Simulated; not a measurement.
Stretching the Al1–F2 bond in AlF (multiplicity 1 held). Energies count from the point at 1.672 Å.


U- levels take the lowest unrestricted solution at each point, which mixes spins at long bonds. Full CI gives the lowest state of the spin. Curves can end on different states.

Correlated levels freeze the cores.

Codes used: unnamed code (Gaussian orbitals). Values without a source in brackets are computed.

The comparison value is 130.54 kcal/mol (FCI/6-31G). Full CI is exact for the correlated electrons in its own basis alone.

Order these levels by the size of their error in the energy at R = 6.686 Å, against full CI in the same basis, smallest first: U-MP2/6-31G, U-SCS-MP2/6-31G, U-HF/6-31G, U-CCSD/6-31G, U-CCSD(T)/6-31G. Give each level's value less the comparison value.

U-CCSD(T)/6-31G (-0.25 kcal/mol), U-CCSD/6-31G (-1.37 kcal/mol), U-SCS-MP2/6-31G (2.20 kcal/mol), U-MP2/6-31G (4.66 kcal/mol), U-HF/6-31G (-31.56 kcal/mol)

Doubts at one or more of the structures used: a spin-contaminated determinant (U-MP2/6-31G, U-SCS-MP2/6-31G, U-HF/6-31G, U-CCSD/6-31G, U-CCSD(T)/6-31G).

The program is a quantum-chemistry and plane-wave code.
